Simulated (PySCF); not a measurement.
Gas-phase reaction: 2 InCH3 + 5 C2H6 = 2 InH3 + 3 C4H10 (isobutane)

Method: PySCF energies (xtb for GFN2) plus ideal-gas RRHO corrections (1 bar). † marks an energy on the PBE0/def2-TZVP geometry and frequencies; other levels use their own. All species are closed-shell singlets. In: scalar-relativistic def2 core potential, no spin-orbit coupling. InCH3, InH3: computed as isolated molecules; such fragments, hydroxides, amides, oligomers or adducts are transient or little studied in the gas. The harmonic model lacks anharmonicity and excited electronic states, which grow with temperature; levels with a mode under 35 cm⁻¹ are left out. Internal rotation in C2H6, C4H10 (isobutane) is treated as a harmonic vibration of one conformer, which makes the entropy rough.

ΔH° and ΔS° at 298 K: BLYP/def2-TZVP† 215 kJ, -320 J/K; GFN2-xTB 51 kJ, -320 J/K; HF/def2-TZVP† 130 kJ, -320 J/K.

Problem. With the heat capacities included, give log10 K (1 bar) at 600, 1000, 1800, 2000, 2500 K from BLYP/def2-TZVP†, GFN2-xTB, HF/def2-TZVP†.

Solution. 
```json
[
 {"T (K)": "600", "BLYP/def2-TZVP†": "-35.2", "GFN2-xTB": "-20.9", "HF/def2-TZVP†": "-27.8"},
 {"T (K)": "1000", "BLYP/def2-TZVP†": "-27.1", "GFN2-xTB": "-18.4", "HF/def2-TZVP†": "-22.6"},
 {"T (K)": "1800", "BLYP/def2-TZVP†": "-21.0", "GFN2-xTB": "-16.0", "HF/def2-TZVP†": "-18.5"},
 {"T (K)": "2000", "BLYP/def2-TZVP†": "-20.2", "GFN2-xTB": "-15.6", "HF/def2-TZVP†": "-17.9"},
 {"T (K)": "2500", "BLYP/def2-TZVP†": "-18.6", "GFN2-xTB": "-14.9", "HF/def2-TZVP†": "-16.8"}
]
```
